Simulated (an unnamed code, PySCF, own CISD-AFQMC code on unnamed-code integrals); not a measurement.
Members of the series SiXY, Y = fluoro; each row names its spin state. Gas-phase values, no solvent. One relaxed conformer stands for each flexible species; it need not be the lowest. Strings in code marks are SMILES.

Quantity: adiabatic spin-state energy, in kcal/mol. HF references are unrestricted for open shells and restricted for singlets. The restricted reference of `F[Si]F` and `F[Si]Cl` is unstable towards unrestricted orbitals. AFQMC values (own CISD-AFQMC code on the unnamed code integrals) carry a statistical error of up to ±0.33 kcal/mol (one standard error) and the bias of the phaseless constraint.

Level 1: composite: frozen-core CCSD(T) with HF/cc-pVQZ and the correlation energy extrapolated as X^-3 from cc-pVTZ and cc-pVQZ, plus phaseless AFQMC minus CCSD(T) in cc-pVDZ // PBE0-D3(BJ)/def2-TZVP (unnamed code)
Level 2: B3LYP/cc-pVTZ // PBE0-D3(BJ)/def2-TZVP (unnamed code)
Level 3: PBE-D3(BJ)/def2-TZVP // PBE0-D3(BJ)/def2-TZVP (PySCF)
Level 4: HF/STO-3G // PBE0-D3(BJ)/def2-TZVP (PySCF)

```
species                                         level 1  level 2  level 3  level 4
----------------------------------------------  -------  -------  -------  -------
`O[Si]F`: multiplicity 3 minus multiplicity 1      70.6     69.9     65.5        ?
`F[Si]Cl`: multiplicity 3 minus multiplicity 1     63.2     62.8        ?     56.2
`F[Si]F`: multiplicity 3 minus multiplicity 1      73.9     73.7     69.6        ?
```

Problem. What belongs in the gaps?

Solution. 
- `O[Si]F`: multiplicity 3 minus multiplicity 1, level 4: 63.5
- `F[Si]Cl`: multiplicity 3 minus multiplicity 1, level 3: 58.9
- `F[Si]F`: multiplicity 3 minus multiplicity 1, level 4: 63.3
